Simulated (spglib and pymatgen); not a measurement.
BaAs2Pd: orthorhombic, a = 4.7449 Å, b = 17.3581 Å, c = 4.6185 Å, α = 90.00°, β = 90.00°, γ = 90.00°.

**Question.** Give the spacings of the planes (2 -2 3) and (3 -1 2) and the angle between them.

**Answer.** d(2 -2 3) = 1.277 Å, d(3 -1 2) = 1.301 Å, angle between normals 22.8°; both lie in the zone [-1 5 4].

**Question.** Compute d for (101) and (311) and their interplanar angle.

**Answer.** d(101) = 3.310 Å, d(311) = 1.491 Å, angle between normals 27.3°; both lie in the zone [-1 2 1].

**Question.** Give the spacings of the planes (0 1 -1) and (331) and the angle between them.

**Answer.** d(0 1 -1) = 4.463 Å, d(331) = 1.449 Å, angle between normals 103.8°; both lie in the zone [4 -3 -3].

Coordinates from mp-9767 of the Materials Project (computed, not measured). By spglib and pymatgen, symprec 0.01 Å.
